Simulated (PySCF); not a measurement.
Gas-phase reaction: 4 C2H6 = C3H4 (propyne) + 5 CH4

Method: PySCF energies plus ideal-gas RRHO corrections (1 bar). The comparison is the NASA 1993 polynomial table, which mixes measured and estimated data. † marks an energy on the PBE0/def2-TZVP geometry and frequencies. All species are closed-shell singlets.

Levels: a) ωB97M-V/def2-TZVP†; b) BLYP/def2-TZVP†; c) LDA/def2-TZVP†.

Task: Order the levels by the distance of their ΔH°(298 K) from the table for this reaction, closest first.

Result: a (+15 kJ), b (-46 kJ), c (+85 kJ)

The table gives 147 kJ. The order holds for this reaction alone, and for the 1993 entries, some of which have been revised since.
